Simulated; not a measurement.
Consider interstitial Li in amorphous Si30O12N32 (a melt-quenched model of 74 atoms), charge state +1. The step: a direct jump of one Li atom; the atom moves 2.55 Å along (-0.24, -0.12, -0.03) of the unit cell; the moving atom starts with neighbours 2 N at 2.05; O at 2.51 Å and ends with N at 1.93, N at 2.30; O at 2.01 Å. A PBE band (plane-wave PAW, the Γ point alone, 74 host sites, 77 SCF runs with any check of the saddle's order, static, no finite-size correction) gives a forward barrier of 0.39 eV. The saddle point's order was not checked. The charge state is imposed; whether it is stable for some Fermi level was not computed. Sites that were not tried may lie lower.

Single points at the band's start and saddle point can refine it. Rough cost of one point, in units of the band's mean SCF on the same machine:

```
Level                                             Cost of one point
------------------------------------------------  -----------------
PBE, a 2×2×2 k-point mesh shifted by half a step            about 8
r2SCAN at 500 eV, the Γ point alone                         about 4
```

Problem. Which of these move the barrier by more than 0.1 eV, and how far does each move it?

Solution. Not one does. PBE, a 2×2×2 k-point mesh shifted by half a step: +0.01 eV; r2SCAN at 500 eV, the Γ point alone: 0.00 eV. Each functional is compared with PBE at the same k-points.

The program is a quantum-chemistry and plane-wave code.
